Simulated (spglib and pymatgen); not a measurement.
Space group P6₃/mmc (No. 194); a = b = 4.964 Å, c = 7.711 Å, α = β = 90.00°, γ = 120.00°

| atom | site | symmetry | x | y | z |
|---|---|---|---|---|---|
| Pr | 2a | -3m. | 0.0000 | 0.0000 | 0.0000 |
| Tl | 2d | -6m2 | 0.6667 | 0.3333 | 0.2500 |
| Cd | 2c | -6m2 | 0.3333 | 0.6667 | 0.2500 |

Decompose the zone-centre vibrations into irreducible representations and say which are IR or Raman active.

Point group 6/mmm, 6 atoms in the primitive cell, 18 modes. Γ = 2B1g + 2E2g + 3A2u + B2u + 3E1u + E2u. Acoustic: A2u + E1u. IR active: 2A2u + 2E1u. Raman active: 2E2g. Silent: 2B1g + B2u + E2u. (Labels as in phonopy's character tables, standard setting.)

Coordinates from mp-1018942 of the Materials Project (computed, not measured). Worked out with spglib and pymatgen to 0.01 Å.
